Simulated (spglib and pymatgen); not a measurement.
**B2O3 in Cmc2₁**

Space group Cmc2₁ (No. 36); a = 7.817 Å, b = 4.618 Å, c = 4.133 Å, α = 90.00°, β = 90.00°, γ = 90.00°

```csv
atom,site,symmetry,x,y,z
B,8b,1,0.3350,0.3406,0.4322
O,4a,m..,0.0000,0.2451,0.9998
O,8b,1,0.2908,0.3697,0.0816
```

Question: List all atoms of the conventional cell.

Answer: 20 atoms, in fractional coordinates:

| atom | x | y | z |
|---|---|---|---|
| B | 0.1650 | 0.1594 | 0.9322 |
| B | 0.1650 | 0.8406 | 0.4322 |
| B | 0.3350 | 0.3406 | 0.4322 |
| B | 0.3350 | 0.6594 | 0.9322 |
| B | 0.6650 | 0.3406 | 0.4322 |
| B | 0.6650 | 0.6594 | 0.9322 |
| B | 0.8350 | 0.1594 | 0.9322 |
| B | 0.8350 | 0.8406 | 0.4322 |
| O | 0.0000 | 0.2451 | 0.9998 |
| O | 0.0000 | 0.7549 | 0.4998 |
| O | 0.5000 | 0.2549 | 0.4998 |
| O | 0.5000 | 0.7451 | 0.9998 |
| O | 0.2092 | 0.1303 | 0.5816 |
| O | 0.2092 | 0.8697 | 0.0816 |
| O | 0.2908 | 0.3697 | 0.0816 |
| O | 0.2908 | 0.6303 | 0.5816 |
| O | 0.7092 | 0.3697 | 0.0816 |
| O | 0.7092 | 0.6303 | 0.5816 |
| O | 0.7908 | 0.1303 | 0.5816 |
| O | 0.7908 | 0.8697 | 0.0816 |

The structure is the DFT-relaxed one (GGA, GGA+U or r2SCAN) of Materials Project entry mp-717. (spglib and pymatgen; tolerance 0.01 Å.)
